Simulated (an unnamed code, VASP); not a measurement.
## BP in two plane-wave programs

One calculation is typed for both programs; each brings its own data sets and cutoff. How far apart do they land? The cell is taken from a series of VASP runs on this material, whose earlier steps may have relaxed, scaled or displaced it; both programs get it as it stands.

Method: plane waves, with VASP 6.6.1 beside it; zone-centre phonons at PBEsol, in the unnamed code.

**1. Set-up**

Symmetry: F-43m, No. 216, cubic system. Conventional cell: a = 4.522 Å, b = 4.522 Å, c = 4.522 Å, α = 90.00°, β = 90.00°, γ = 90.00°. P has 4 B at 1.96 Å nearest. Nearest to B lie 4 P at 1.96 Å. Farther neighbours are not listed.

Structure file:

```
P B
1.0
     0.00000    2.26076    2.26076
     2.26076    0.00000    2.26076
     2.26076    2.26076    0.00000
P B
1 1
Direct
  0.75000 0.75000 0.75000
  0.00000 0.00000 0.00000
```

**2. VASP: zone-centre phonons, PBEsol**

Second derivatives magnify differences that forces hide, and they need a tight electronic threshold.

Lines of VASP's logs that name or quote its potential files are left out.

File INCAR:

```
SYSTEM = BP
PREC = Accurate
ENCUT = 450
EDIFF = 1E-08
NELM = 100
ISMEAR = 0
SIGMA = 0.03
LREAL = .FALSE.
ALGO = Normal
GGA = PS
NBANDS = 10
LORBIT = 11
LWAVE = .FALSE.
LCHARG = .FALSE.
KPAR = 2
IBRION = 8
LEPSILON = .TRUE.
ISIF = 2
```

File POSCAR:

```
BP
1.0
    0.0000000000      2.2607562932      2.2607562932
    2.2607562932      0.0000000000      2.2607562932
    2.2607562932      2.2607562932      0.0000000000
P B
1 1
Direct
    0.7500000000      0.7500000000      0.7500000000
    0.0000000000      0.0000000000      0.0000000000
```

File KPOINTS:

```
Automatic mesh
0
Gamma
8 8 8
0 0 0
```

The projector-augmented-wave data sets are P and B (PBE family, release 64).

Command:

```console
$ mpirun -np 2 vasp_std
```

Numbers of over 12 decimals in the logs are rounded to 6 here.

The program printed:

```text
[banner, memory and clock lines left out]
running    2 mpi-ranks, on    1 nodes
 distrk:  each k-point on    1 cores,    2 groups
 distr:  one band on    1 cores,    1 groups

 POSCAR found type information on POSCAR P B
 POSCAR found :  2 types and       2 ions
|                                                                             |
|               ----> ADVICE to this user running VASP <----                  |
|                                                                             |
|     You enforced a specific xc type in the INCAR file but a different       |
|     [... a line on the potential file left out ...]
|     I HOPE YOU KNOW WHAT YOU ARE DOING!                                     |
|                                                                             |

 LDA part: xc-table for (Slater+PW92), standard interpolation
 POSCAR, INCAR and KPOINTS ok, starting setup
 FFT: planning ... GRIDC
 FFT: planning ... GRID_SOFT
 FFT: planning ... GRID
 WAVECAR not read
 entering main loop
       N       E                     dE             d eps       ncg     rms          rms(c)
DAV:   1     0.656511983867E+01    0.65651E+01   -0.38736E+03   588   0.652E+02
DAV:   2    -0.138930309627E+02   -0.20458E+02   -0.19622E+02   826   0.105E+02
DAV:   3    -0.144012673439E+02   -0.50824E+00   -0.50697E+00   714   0.150E+01
DAV:   4    -0.144033537401E+02   -0.20864E-02   -0.20862E-02   716   0.106E+00
DAV:   5    -0.144033630122E+02   -0.92722E-05   -0.92721E-05   702   0.666E-02    0.713E+00
DAV:   6    -0.137828195880E+02    0.62054E+00   -0.13754E+00   628   0.539E+00    0.383E+00
DAV:   7    -0.136803915712E+02    0.10243E+00   -0.25578E-01   734   0.266E+00    0.122E+00
DAV:   8    -0.136708177194E+02    0.95739E-02   -0.27658E-02   684   0.964E-01    0.182E-01
DAV:   9    -0.136709449942E+02   -0.12727E-03   -0.67144E-04   654   0.190E-01    0.102E-01
DAV:  10    -0.136710059922E+02   -0.60998E-04   -0.12377E-04   688   0.702E-02    0.225E-02
DAV:  11    -0.136710096366E+02   -0.36444E-05   -0.44011E-06   734   0.140E-02    0.248E-02
DAV:  12    -0.136710099995E+02   -0.36295E-06   -0.17953E-06   688   0.658E-03    0.670E-03
DAV:  13    -0.136710099909E+02    0.86512E-08   -0.45167E-08   720   0.155E-03
   1 F= -.13671010E+02 E0= -.13671010E+02  d E =-.954535E-17
 Linear response reoptimize wavefunctions to high precision
DAV:   1    -0.136710100049E+02   -0.13994E-07   -0.15171E-08   662   0.603E-04
DAV:   2    -0.136710100049E+02   -0.31378E-10   -0.34197E-10   352   0.154E-04
 Linear response G [H, r] |phi>, progress :
  Direction:   1
       N       E                     dE             d eps       ncg     rms
RMM:   1    -0.456560996345E+02   -0.45656E+02   -0.97619E+01  1445   0.445E+01
RMM:   2    -0.337168323194E+02    0.11939E+02   -0.36579E+00   939   0.112E+01
RMM:   3    -0.336165536631E+02    0.10028E+00   -0.40155E-02   984   0.116E+00
RMM:   4    -0.336177003971E+02   -0.11467E-02   -0.18918E-02  1017   0.142E-01
RMM:   5    -0.336159396268E+02    0.17608E-02   -0.93459E-04  1020   0.184E-02
RMM:   6    -0.336158710392E+02    0.68588E-04   -0.23868E-04  1046   0.291E-03
RMM:   7    -0.336158456917E+02    0.25347E-04    0.15979E-05  1000   0.702E-04
RMM:   8    -0.336158435231E+02    0.21686E-05   -0.10266E-05   866   0.377E-04
RMM:   9    -0.336158391383E+02    0.43848E-05   -0.81560E-05   750   0.340E-04
RMM:  10    -0.336158381397E+02    0.99866E-06   -0.64796E-05   703   0.340E-04
RMM:  11    -0.336158388121E+02   -0.67245E-06   -0.44987E-05   622   0.340E-04
RMM:  12    -0.336158384620E+02    0.35018E-06   -0.22808E-05   531   0.337E-04
 Linear response G [H, r] |phi>, progress :
  Direction:   2
       N       E                     dE             d eps       ncg     rms
RMM:   1    -0.419707809981E+02   -0.41971E+02   -0.94534E+01  1442   0.424E+01
RMM:   2    -0.343226019104E+02    0.76482E+01   -0.25700E+00   935   0.957E+00
RMM:   3    -0.342513849095E+02    0.71217E-01   -0.23484E-02   981   0.962E-01
RMM:   4    -0.342530697791E+02   -0.16849E-02   -0.19110E-02  1009   0.121E-01
RMM:   5    -0.342512830649E+02    0.17867E-02   -0.97214E-04  1022   0.155E-02
RMM:   6    -0.342512115637E+02    0.71501E-04   -0.25025E-04  1036   0.245E-03
RMM:   7    -0.342511873203E+02    0.24243E-04   -0.92074E-06   996   0.557E-04
RMM:   8    -0.342511835498E+02    0.37705E-05   -0.36300E-05   856   0.288E-04
RMM:   9    -0.342511876433E+02   -0.40935E-05   -0.18489E-04   760   0.258E-04
RMM:  10    -0.342511901076E+02   -0.24643E-05   -0.17497E-04   723   0.256E-04
RMM:  11    -0.342511883661E+02    0.17415E-05   -0.85213E-05   636   0.256E-04
RMM:  12    -0.342511885132E+02   -0.14705E-06   -0.69641E-05   528   0.256E-04
 Linear response G [H, r] |phi>, progress :
  Direction:   3
       N       E                     dE             d eps       ncg     rms
RMM:   1    -0.253376184237E+02   -0.25338E+02    0.63911E+01  1383   0.412E+01
RMM:   2    -0.202671929197E+02    0.50704E+01   -0.23913E+00   930   0.986E+00
RMM:   3    -0.202373193252E+02    0.29874E-01   -0.42479E-02   983   0.108E+00
RMM:   4    -0.202365337029E+02    0.78562E-03   -0.40525E-04  1009   0.135E-01
RMM:   5    -0.202365323018E+02    0.14011E-05   -0.10936E-05  1014   0.185E-02
RMM:   6    -0.202365322986E+02    0.32165E-08   -0.19120E-07  1027   0.297E-03
[...]
Linear response to external field (no local field effect), progress :
  Direction:   3
       N       E                     dE             d eps       ncg     rms          rms(c)
RMM:   1    -0.278083577205E+00   -0.27808E+00   -0.12115E+00  1285   0.229E+00
RMM:   2    -0.288044425254E+00   -0.99608E-02   -0.28067E-03   944   0.340E-01
RMM:   3    -0.288073536973E+00   -0.29112E-04   -0.24092E-05   966   0.297E-02
RMM:   4    -0.288073802624E+00   -0.26565E-06   -0.30109E-07   978   0.333E-03
RMM:   5    -0.288073808812E+00   -0.61888E-08   -0.19719E-09   961   0.382E-04
 change of polarisation eV/A/(eV/A) component  3 :     0.158    -0.180     0.576
 dielectric tensor                  component  3 :     1.240    -1.409     5.511
 Linear response to external field, progress :
  Direction:   1
       N       E                     dE             d eps       ncg     rms          rms(c)
RMM:   1    -0.559322357225E+00   -0.55932E+00   -0.25619E+00  4268   0.296E+00
RMM:   2    -0.580731319291E+00   -0.21409E-01   -0.54339E-03  3075   0.435E-01    0.123E+00
RMM:   3    -0.564739999438E+00    0.15991E-01   -0.68910E-03  3148   0.482E-01    0.686E-01
RMM:   4    -0.578631674646E+00   -0.13892E-01   -0.65946E-03  3128   0.488E-01    0.114E-01
RMM:   5    -0.583366264373E+00   -0.47346E-02   -0.16252E-04  3146   0.869E-02    0.193E-02
RMM:   6    -0.583455244014E+00   -0.88980E-04   -0.45781E-07  3298   0.111E-02    0.944E-03
RMM:   7    -0.583590779215E+00   -0.13554E-03   -0.34021E-07  3214   0.537E-03    0.421E-04
RMM:   8    -0.583595948045E+00   -0.51688E-05    0.80833E-09  3433   0.464E-04    0.189E-04
RMM:   9    -0.583597464311E+00   -0.15163E-05    0.18421E-08  3316   0.282E-04    0.579E-05
RMM:  10    -0.583597531670E+00   -0.67359E-07   -0.13670E-08  2271   0.476E-05    0.181E-05
RMM:  11    -0.583597562469E+00   -0.30799E-07   -0.39921E-08  1860   0.556E-05    0.176E-06
 change of polarisation eV/A/(eV/A) component  1 :     1.104     0.337     0.199
 dielectric tensor                  component  1 :     9.645     2.642     1.562
 Linear response to external field, progress :
  Direction:   2
       N       E                     dE             d eps       ncg     rms          rms(c)
RMM:   1    -0.559307670139E+00   -0.55931E+00   -0.25617E+00  4267   0.296E+00
RMM:   2    -0.580724560492E+00   -0.21417E-01   -0.55855E-03  3078   0.435E-01    0.123E+00
RMM:   3    -0.564738331766E+00    0.15986E-01   -0.69227E-03  3145   0.482E-01    0.686E-01
RMM:   4    -0.578629388436E+00   -0.13891E-01   -0.66100E-03  3126   0.489E-01    0.114E-01
RMM:   5    -0.583365468452E+00   -0.47361E-02   -0.16273E-04  3144   0.869E-02    0.192E-02
RMM:   6    -0.583456007777E+00   -0.90539E-04   -0.46916E-07  3298   0.111E-02    0.941E-03
RMM:   7    -0.583590988313E+00   -0.13498E-03   -0.33598E-07  3208   0.535E-03    0.421E-04
RMM:   8    -0.583596200546E+00   -0.52122E-05    0.16567E-08  3434   0.464E-04    0.189E-04
RMM:   9    -0.583597698153E+00   -0.14976E-05    0.25266E-08  3303   0.280E-04    0.577E-05
RMM:  10    -0.583597769166E+00   -0.71013E-07   -0.16079E-08  2290   0.474E-05    0.179E-05
RMM:  11    -0.583597795336E+00   -0.26170E-07   -0.37463E-08  1875   0.553E-05    0.178E-06
 change of polarisation eV/A/(eV/A) component  2 :     0.325     1.104     0.175
 dielectric tensor                  component  2 :     2.547     9.645     1.374
 Linear response to external field, progress :
  Direction:   3
       N       E                     dE             d eps       ncg     rms          rms(c)
RMM:   1    -0.559281274955E+00   -0.55928E+00   -0.25615E+00  4268   0.296E+00
RMM:   2    -0.580727258718E+00   -0.21446E-01   -0.55292E-03  3075   0.435E-01    0.123E+00
RMM:   3    -0.564738601793E+00    0.15989E-01   -0.69093E-03  3145   0.482E-01    0.686E-01
RMM:   4    -0.578629836856E+00   -0.13891E-01   -0.66003E-03  3126   0.489E-01    0.114E-01
RMM:   5    -0.583365961144E+00   -0.47361E-02   -0.16258E-04  3145   0.869E-02    0.193E-02
RMM:   6    -0.583455719464E+00   -0.89758E-04   -0.45305E-07  3297   0.111E-02    0.942E-03
RMM:   7    -0.583590969487E+00   -0.13525E-03   -0.33091E-07  3201   0.536E-03    0.421E-04
RMM:   8    -0.583596170327E+00   -0.52008E-05    0.16805E-08  3435   0.465E-04    0.189E-04
RMM:   9    -0.583597673052E+00   -0.15027E-05    0.24588E-08  3306   0.281E-04    0.577E-05
RMM:  10    -0.583597742904E+00   -0.69852E-07   -0.68797E-09  2280   0.487E-05    0.180E-05
RMM:  11    -0.583597770961E+00   -0.28058E-07   -0.66625E-09  1894   0.566E-05    0.177E-06
 change of polarisation eV/A/(eV/A) component  3 :     0.253     0.284     1.104
 dielectric tensor                  component  3 :     1.983     2.222     9.645
 Linear response DOF=           2
 Linear response progress:
  Degree of freedom:   1/  2
       N       E                     dE             d eps       ncg     rms          rms(c)
RMM:   1    -0.434071006317E-01   -0.43407E-01    0.15484E-03  4416   0.141E+00
RMM:   2    -0.408198276114E-01    0.25873E-02   -0.39170E-03  2955   0.215E-01    0.145E-01
RMM:   3    -0.405357233750E-01    0.28410E-03   -0.34431E-04  3129   0.356E-02    0.822E-02
RMM:   4    -0.407460985560E-01   -0.21038E-03   -0.20991E-04  3085   0.349E-02    0.746E-03
RMM:   5    -0.406992560439E-01    0.46843E-04   -0.38450E-05  3232   0.564E-03    0.362E-03
RMM:   6    -0.406901654285E-01    0.90906E-05   -0.43219E-06  3222   0.783E-04    0.217E-03
RMM:   7    -0.406890221217E-01    0.11433E-05   -0.79590E-07  3257   0.500E-04    0.586E-05
RMM:   8    -0.406886176791E-01    0.40444E-06   -0.81266E-07  3322   0.765E-05    0.214E-05
RMM:   9    -0.406885475239E-01    0.70155E-07   -0.87240E-07  3382   0.355E-05    0.649E-06
RMM:  10    -0.406885779231E-01   -0.30399E-07   -0.10794E-06  3486   0.181E-05    0.623E-06
RMM:  11    -0.406885671817E-01    0.10741E-07   -0.96651E-07  3075   0.148E-05    0.428E-07
RMM:  12    -0.406885803820E-01   -0.13200E-07   -0.12003E-06  1901   0.134E-05    0.796E-08
 first order change of Fermi-energy   0.20186E-03
 force on displaced ion       1 direction 1 : -19.400  -0.000  -0.000
 Born effective charge ion    1 direction 1 :   0.499   0.000   0.000
 Linear response progress:
  Degree of freedom:   2/  2
       N       E                     dE             d eps       ncg     rms          rms(c)
RMM:   1    -0.456451254258E-01   -0.45645E-01   -0.87458E-03  4598   0.113E+00
RMM:   2    -0.416789394219E-01    0.39662E-02    0.26842E-04  3001   0.235E-01    0.142E-01
[... the rest is left out ...]
```

Parts of OUTCAR (step 2):

```text
ion  position               nearest neighbor table
   1  0.750  0.750  0.750-   2 1.96   2 1.96   2 1.96   2 1.96
   2  0.000  0.000  0.000-   1 1.96   1 1.96   1 1.96   1 1.96

  LATTYP: Found a face centered cubic cell.
 ALAT       =     4.5215125864

 Subroutine GETGRP returns: Found 24 space group operations
 (whereof 24 operations were pure point group operations)

The static configuration has the point symmetry T_d .

 Found     29 irreducible k-points:

   k-points           NKPTS =     29   k-points in BZ     NKDIM =     29   number of bands    NBANDS=     10

   dimension x,y,z NGX =    24 NGY =   24 NGZ =   24
   dimension x,y,z NGXF=    48 NGYF=   48 NGZF=   48

   ENCUT  =  450.0 eV  33.07 Ry    5.75 a.u.   5.53  5.53  5.53*2*pi/ulx,y,z

   NELECT =       8.0000    total number of electrons

 k-points in reciprocal lattice and weights: Automatic mesh
   0.00000000  0.00000000  0.00000000       0.002
   0.12500000  0.00000000  0.00000000       0.016
   0.25000000  0.00000000  0.00000000       0.016
   0.37500000  0.00000000  0.00000000       0.016
   0.50000000  0.00000000  0.00000000       0.008
   0.12500000  0.12500000  0.00000000       0.012
   0.25000000  0.12500000  0.00000000       0.047
   0.37500000  0.12500000  0.00000000       0.047
   0.50000000  0.12500000  0.00000000       0.047
[...]
-0.37500000  0.50000000  0.12500000       0.023
  -0.25000000  0.50000000  0.25000000       0.012

 average (electrostatic) potential at core
       1 -81.0458       2 -24.7197

  Total        0.0005513      0.0005513      0.0005513     -0.0000000      0.0000000      0.0000000
  in kB        0.0382247      0.0382247      0.0382247     -0.0000000      0.0000000      0.0000000
  external PRESSURE =       0.0382247 kB  Pullay stress =       0.0000000 kB

  energy-cutoff  :      450.00
  volume of cell :       23.11
      direct lattice vectors                 reciprocal lattice vectors
     0.000000000  2.260756293  2.260756293    -0.221164927  0.221164927  0.221164927
     2.260756293  0.000000000  2.260756293     0.221164927 -0.221164927  0.221164927
     2.260756293  2.260756293  0.000000000     0.221164927  0.221164927 -0.221164927

 POSITION                                       TOTAL-FORCE (eV/Angst)
 -----------------------------------------------------------------------------------
      3.39113      3.39113      3.39113        -0.000000     -0.000000     -0.000000
      0.00000      0.00000      0.00000         0.000000      0.000000      0.000000
 -----------------------------------------------------------------------------------
    total drift:                               -0.000000     -0.000000     -0.000000

 MACROSCOPIC STATIC DIELECTRIC TENSOR (including local field effects in DFT)
 ------------------------------------------------------
           9.644627     0.000000    -0.000000
          -0.000000     9.644627     0.000000
          -0.000000     0.000000     9.644627
 ------------------------------------------------------

 PIEZOELECTRIC TENSOR (including local field effects)  for field in x, y, z        (C/m^2)
          XX          YY          ZZ          XY          YZ          ZX
  --------------------------------------------------------------------------------
  x    -0.00000     0.00000    -0.00000     0.00000    -0.13271     0.00000
  y     0.00000    -0.00000    -0.00000     0.00000     0.00000    -0.13271
  z     0.00000     0.00000    -0.00000    -0.13271     0.00000     0.00000

 BORN EFFECTIVE CHARGES (including local field effects) (in |e|, cummulative output)
 ---------------------------------------------------------------------------------
 ion    1
    1     0.53948     0.00000     0.00000
    2    -0.00000     0.53948     0.00000
    3     0.00000    -0.00000     0.53948
 ion    2
    1    -0.53948    -0.00000    -0.00000
    2     0.00000    -0.53948    -0.00000
    3    -0.00000     0.00000    -0.53948

 Eigenvectors and eigenvalues of the dynamical matrix
 ----------------------------------------------------

   1 f  =   24.325384 THz   152.840897 2PiTHz  811.407482 cm-1   100.601661 meV
             X         Y         Z           dx          dy          dz
      3.391134  3.391134  3.391134    -0.508621    0.000000    0.000000
      0.000000  0.000000  0.000000     0.860990    0.000000    0.000000

   2 f  =   24.325384 THz   152.840897 2PiTHz  811.407482 cm-1   100.601661 meV
             X         Y         Z           dx          dy          dz
      3.391134  3.391134  3.391134     0.000000   -0.508621    0.000000
      0.000000  0.000000  0.000000     0.000000    0.860990    0.000000

   3 f  =   24.325384 THz   152.840897 2PiTHz  811.407482 cm-1   100.601661 meV
             X         Y         Z           dx          dy          dz
      3.391134  3.391134  3.391134     0.000000    0.000000   -0.508621
      0.000000  0.000000  0.000000     0.000000    0.000000    0.860990

   4 f/i=    0.000939 THz     0.005898 2PiTHz    0.031313 cm-1     0.003882 meV
             X         Y         Z           dx          dy          dz
      3.391134  3.391134  3.391134    -0.860990    0.000000    0.000000
      0.000000  0.000000  0.000000    -0.508621    0.000000    0.000000

   5 f/i=    0.000939 THz     0.005898 2PiTHz    0.031313 cm-1     0.003882 meV
             X         Y         Z           dx          dy          dz
      3.391134  3.391134  3.391134     0.000000    0.860990    0.000000
      0.000000  0.000000  0.000000     0.000000    0.508621    0.000000

   6 f/i=    0.000939 THz     0.005898 2PiTHz    0.031313 cm-1     0.003882 meV
             X         Y         Z           dx          dy          dz
      3.391134  3.391134  3.391134     0.000000    0.000000    0.860990
      0.000000  0.000000  0.000000     0.000000    0.000000    0.508621

 MACROSCOPIC STATIC DIELECTRIC TENSOR IONIC CONTRIBUTION
 ------------------------------------------------------
           0.117459    -0.000000     0.000000
          -0.000000     0.117459     0.000000
           0.000000     0.000000     0.117459
 ------------------------------------------------------

 ELASTIC MODULI CONTR FROM IONIC RELAXATION (kBar)
 Direction    XX          YY          ZZ          XY          YZ          ZX
 --------------------------------------------------------------------------------
 XX          -0.0000      0.0000      0.0000      0.0000      0.0000      0.0000
 YY           0.0000     -0.0000      0.0000      0.0000      0.0000     -0.0000
 ZZ           0.0000      0.0000     -0.0000      0.0000      0.0000      0.0000
 XY           0.0000      0.0000      0.0000   -211.4999      0.0000      0.0000
 YZ           0.0000      0.0000      0.0000      0.0000   -211.4999      0.0000
 ZX           0.0000     -0.0000      0.0000      0.0000      0.0000   -211.4999
 --------------------------------------------------------------------------------

 PIEZOELECTRIC TENSOR IONIC CONTR  for field in x, y, z        (C/m^2)
          XX          YY          ZZ          XY          YZ          ZX
  --------------------------------------------------------------------------------
  x    -0.00000     0.00000    -0.00000     0.00000     0.14831     0.00000
  y     0.00000     0.00000    -0.00000     0.00000    -0.00000     0.14831
  z    -0.00000    -0.00000    -0.00000     0.14831     0.00000    -0.00000
```

The gap is read on the k-mesh alone, so it is an upper bound where the band edges lie off the mesh. Energies printed during the response cycles are not total energies of the cell. The PAW data sets were made with PBE, which is usual practice but a small mismatch for other functionals.

(Continued in part 2 of 2.)

[Lines on the potential files, build, host, timing and source positions are cut from VASP's logs without a mark.]

[Logs are printed without paths, hosts, clocks, repeated set-up lines and the standing remarks that a program may print on its own settings, such as how far it seeks lower states.]

[Hosts, paths, dates, database ids (printed as entryN), source tags and the programs' standing remarks are cut or masked in the printed files.]
